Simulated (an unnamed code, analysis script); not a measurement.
# MnSi: E(M) from dE/dM

For MnSi, rebuild E(M) from the holding fields alone, and find where a free run should settle.

Method: PBE, PAW set soft_1, in the unnamed code.

The database entry behind the starting cell differs from later determinations by our own check (0.1 to 0.3 % short, probably kX units), so it need not match the best structure at ambient conditions.

## Step 1: The structure

The structure is cubic, space group P2_13 (No. 198). The conventional cell has a = 4.548 Å, b = 4.548 Å, c = 4.548 Å, α = 90.00°, β = 90.00°, γ = 90.00°. Nearest to Mn lie 7 Si at 2.30 to 2.53 Å. Si has 7 Mn at 2.30 to 2.53 Å nearest. Farther neighbours are not listed.

The cell of this run holds 8 atoms, 4 of them with a starting moment; values «a cell» refer to the cell of the run in question.

## Step 2: One of the runs

Contents of input.yaml:

```yaml
crystal:
  lattice:
    - [4.548, 0.0, 0.0]
    - [0.0, 4.548, 0.0]
    - [0.0, 0.0, 4.548]
  atoms:
    - { symbol: Mn, position: [0.138, 0.138, 0.138], spin: 0.1666 }
    - { symbol: Mn, position: [0.362, 0.862, 0.638], spin: 0.1668 }
    - { symbol: Mn, position: [0.638, 0.362, 0.862], spin: 0.1668 }
    - { symbol: Mn, position: [0.862, 0.638, 0.362], spin: 0.1668 }
    - { symbol: Si, position: [0.846, 0.846, 0.846] }
    - { symbol: Si, position: [0.654, 0.154, 0.346] }
    - { symbol: Si, position: [0.346, 0.654, 0.154] }
    - { symbol: Si, position: [0.154, 0.346, 0.654] }
magnetization:
  spin_polarized: true
  initial_magnetization: 0.667
  spin_locking: { lock_magnetization: hard }
kpoints:
  mp_grid: { grid: [9, 9, 9] }
hamiltonian:
  xc: pbe
  pseudopotentials: { kind: paw, paw: { folder: soft_1 } }
scf:
  occupations: { method: fermi_dirac, width: 0.05 }
  max_iter: 120
  convergence: { dr2_threshold: 1.0e-08 }
  lower_state_search: "off"
basis:
  ecutwfc: 420.0
```

Started as:

```console
dft run input.yaml --threads 1 --pin off --max-ram 2560MiB --backend cpu --events-out ev --progress --plain --runs-dir out
```

Numbers of over 12 decimals in the logs are rounded to 6 here.

What it wrote:

```text
Engine: dft, aarch64-unknown-linux-gnu
Pseudopotentials: kind: paw
Pseudopotential: Mn, paw, valence charge 15, recommended cutoff 420 eV (normal), soft_1/Mn.paw
Pseudopotential: Si, paw, valence charge 4, recommended cutoff 420 eV (normal), soft_1/Si.paw
Functional definition: PBE
  parameter kappa = 0.804
  parameter beta = 0.066725
  exchange = pbe_x(kappa = kappa, mu = beta*pi^2/3)
[...]
E_nonlocal   = 1909.181038
  E_hartree    = 3777.037055
  E_xc         = -675.995144
  E_vxc        = -767.874189  (∫ρ·V_xc dr)
  E_paw        = -7351.628016  (= ΣΔE_a)
  E_vpaw       = -1403.218229  (= ΣTr[D̂ρ^β])
  E_aug_tail   = 0.000549  (compensation charges beyond the density's cutoff)
  E_ewald      = -7758.392544
  E_smearing   = -0.082390  (= −TS)
  E_closure    = -0.000000  (closes the sum)
  Σ components = -18142.031877   (vs F -18142.031877, Δ=0.00e0)
[key lines of the parts left out:]
SCF converged after 16 iterations
Magnetization: 0.6670 μB (38.3335 up, 37.6665 down)
Free energy (F): -18142.031877 eV
Fermi energy:    15.542440 (↑ 15.506762, ↓ 15.578118) eV
```

Run time: 2.7 min. Hardware: 1 thread of Arm Neoverse V2, shared host; peak memory 0.86 GiB.

## Step 3: The table

The runs differ in the fixed total moment M alone. Energies count from a run without spin. The field is B = (E_F↑ − E_F↓)/2μB.

| M (μB a cell) | E (meV a cell) | B (T) |
| --- | --- | --- |
| 0.667 | -12.13 | -616 |
| 1.333 | -45.97 | -1116 |
| 2 | ? | -1490 |
| 2.667 | -158.37 | -1647 |
| 3.333 | -216.33 | -1239 |
| 4 | -243.05 | 427 |
| 4.667 | -194.43 | 1491 |
| 5.333 | -133.75 | 1661 |
| 6 | -66.54 | 1812 |

Wanted: E at M = 2 μB.

## Step 4: The relation

Moving δN electrons from the down to the up channel costs (E_F↑ − E_F↓) δN and raises M by 2 μB δN, so dE/dM = (E_F↑ − E_F↓)/2μB = B, and one tesla is 0.05788 meV per μB. Between neighbours the trapezoid rule gives ΔE ≈ ½ (B₁ + B₂) ΔM × 0.05788:

| from M | to M | ΔE by the rule (meV) | ΔE of the runs (meV) |
| --- | --- | --- | --- |
| 0.667 | 1.333 | -33.40 | -33.84 |
| 1.333 | 2 | -50.31 | ? |
| 2 | 2.667 | -60.54 | ? |
| 2.667 | 3.333 | -55.63 | -57.96 |
| 3.333 | 4 | -15.68 | -26.73 |
| 4 | 4.667 | 37.02 | 48.62 |
| 4.667 | 5.333 | 60.76 | 60.68 |
| 5.333 | 6 | 67.05 | 67.21 |

So E(2) ≈ -45.97 + ½ × (-1116 + -1490) × 0.667 × 0.05788 = -96.28 meV.

## Step 5: Where the field vanishes

B changes sign from negative to positive between 3.333 and 4 μB, a minimum of E. Linear interpolation puts B = 0 at M = 3.333 + 1239 × 0.667 / 1667 = 3.83 μB.

## Step 6: Summary of results

```yaml
predicted_energy: -96.3 meV
computed_energy: -96.7 meV
moment_at_b_0_by_hand_and_by_a_free_run: 3.83 and 3.94 μB
```

In words: The rule predicts -96.28 meV, and the run gave -96.70 meV; the trapezoid rule takes B as linear between the points. A free run settled at 3.94 μB, against 3.83 μB by hand. Among the visible rows the rule misses from 3.333 to 4 and 4 to 4.667 μB: there B bends sharply or the runs change branch. Only parallel starts were used; spin–orbit coupling and spin fluctuations are left out. Energies are free energies at a smearing of 0.05 eV, and with partly filled levels differences shift, at times strongly, as the smearing goes to zero. In doubt: the program's search for lower states was switched off, so a lower magnetic state than those reached may exist.

[Logs and program files are shortened in this print: banners, set-up blocks, solver, clock and traceback lines can be left out without a mark of their own.]

[Logs are printed without paths, hosts, clocks, repeated set-up lines and the standing remarks that a program may print on its own settings, such as how far it seeks lower states.]

[Hosts, paths, dates, database ids (printed as entryN), source tags and the programs' standing remarks are cut or masked in the printed files.]
